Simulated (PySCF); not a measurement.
Gas-phase reaction: F2O + 3 H2O → 2 H2O2 + 2 HF

Energies from PySCF, thermal terms from the rigid-rotor harmonic-oscillator model, ideal gas at 1 bar. Table values come from the NASA 1993 polynomials. S°(298 K) at PBE0/def2-TZVP differs from the NASA 1993 table for H2O2 (-8 J/mol/K); whether the harmonic model or the table's entry is off was not settled. † marks an energy on the PBE0/def2-TZVP geometry and frequencies. CCSD(T) freezes the core. All species are closed-shell singlets. B3LYP is the form with VWN-RPA correlation. No R ln 2 is added for the mirror-image form of H2O2. CCSD(T) isn't extrapolated to the basis-set limit; its ΔH°(298 K) is -126.6 kJ in def2-SVP and -117.9 kJ in def2-TZVPP. The harmonic model lacks anharmonicity and excited electronic states, which grow with temperature; levels with a mode under 35 cm⁻¹ are left out. Internal rotation in H2O2 is treated as a harmonic vibration of one conformer, which makes the entropy rough. The table's entry may be an old estimate for F2O (not checked at source).

ΔH° and ΔS° at 298 K: table -117 kJ, 3 J/K; B3LYP/def2-TZVP† -105 kJ, -11 J/K; CCSD(T)/def2-SVP† -127 kJ, -11 J/K; HF/def2-TZVP† -142 kJ, -11 J/K.

Q: With the heat capacities included, give log10 K at 800, 1200, 1600, 2000, 2500 K for each.

A: 
| T (K) | table | B3LYP/def2-TZVP† | CCSD(T)/def2-SVP† | HF/def2-TZVP† |
|---|---|---|---|---|
| 800 | 7.8 | 6.3 | 7.7 | 8.8 |
| 1200 | 5.3 | 4.1 | 5.1 | 5.7 |
| 1600 | 4.1 | 3.1 | 3.8 | 4.3 |
| 2000 | 3.4 | 2.4 | 3.0 | 3.4 |
| 2500 | 2.8 | 2.0 | 2.4 | 2.7 |
Ten kJ in ΔG° is worth 0.65 decades in K at 800 K and 0.21 at 2500 K. Holding ΔH° and ΔS° at their 298 K values would give 2.6 (table), 1.6 (B3LYP/def2-TZVP†), 2.1 (CCSD(T)/def2-SVP†) at 2500 K.
